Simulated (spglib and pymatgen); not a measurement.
Simulated powder pattern, Co Kα, λ = 1.79026 Å (kinematic, ideal powder, no thermal factors, no anomalous dispersion; the 14 strongest lines at most, above 1 %, up to 2θ = 90°):

```tsv
2θ (°)	I/Imax (%)
17.54	10
20.28	12
28.83	19
35.50	100
41.22	96
51.08	6.1
54.43	7.7
59.71	55
67.64	4.9
71.43	27
75.14	17
77.88	4.5
85.06	4.5
89.51	8.1
```

Question: Pick the candidate that matches the pattern.
A) K2NaYCl6, Fm-3m (No. 225), a = b = c = 10.7323 Å, α = β = γ = 90.00°
B) K2NaDyCl6, Fm-3m (No. 225), a = b = c = 10.7242 Å, α = β = γ = 90.00°
C) K2NaAlCl6, Fm-3m (No. 225), a = b = c = 10.1712 Å, α = β = γ = 90.00°
D) K2NaErCl6, Fm-3m (No. 225), a = b = c = 10.6784 Å, α = β = γ = 90.00°

Answer: C, K2NaAlCl6, Fm-3m (No. 225), a = b = c = 10.1712 Å, α = β = γ = 90.00°

Other candidates: K2NaYCl6, DFT-relaxed, Materials Project mp-1110860; K2NaDyCl6, DFT-relaxed, Materials Project mp-1111648; K2NaErCl6, DFT-relaxed, Materials Project mp-1111647.

Structure: Materials Project mp-1111652, relaxed with DFT. By spglib and pymatgen, symprec 0.01 Å.
